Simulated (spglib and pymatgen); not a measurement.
**HoPPd: a form to analyse**

This cell was written in a non-standard basis with a shifted origin.

```xyz
12
Lattice="-3.8013 7.4036 2.4358 -6.1662 -4.8165 -1.5015 -0.6203 -3.2116 2.2755" Properties=species:S:1:pos:R:3 pbc="T T T"
Ho    -5.9822     1.1408     0.9944
Ho    -3.7516     2.4574     3.4608
Ho    -0.9672    -1.6597     1.8975
Ho    -4.2825    -1.9480     0.5869
P     -6.4377    -3.7245     0.9808
P     -2.5353    -3.9928     1.6659
P     -4.4474    -0.2943     2.8760
P     -8.3497    -0.0260     2.1909
Pd    -7.5041    -1.5100     0.3270
Pd    -2.7607     0.7028     1.2544
Pd    -5.7754     4.0822     1.7136
Pd    -8.2907     2.5142     2.3036
```

Task: Find the space group, the conventional cell and the occupied Wyckoff positions.

Result: Orthorhombic, point group mmm, Pearson symbol oP12; the primitive cell holds 12 atoms. Sites, in one of the equivalent choices of origin:

Space group Pnma (No. 62); a = 6.899 Å, b = 3.985 Å, c = 7.702 Å, α = 90.00°, β = 90.00°, γ = 90.00°

| atom | site | symmetry | x | y | z |
|---|---|---|---|---|---|
| Ho | 4c | .m. | 0.0308 | 0.2500 | 0.6887 |
| P | 4c | .m. | 0.2490 | 0.2500 | 0.3777 |
| Pd | 4c | .m. | 0.1496 | 0.2500 | 0.0618 |

The structure is the DFT-relaxed one (GGA, GGA+U or r2SCAN) of Materials Project entry mp-1212072. By spglib and pymatgen, symprec 0.01 Å.
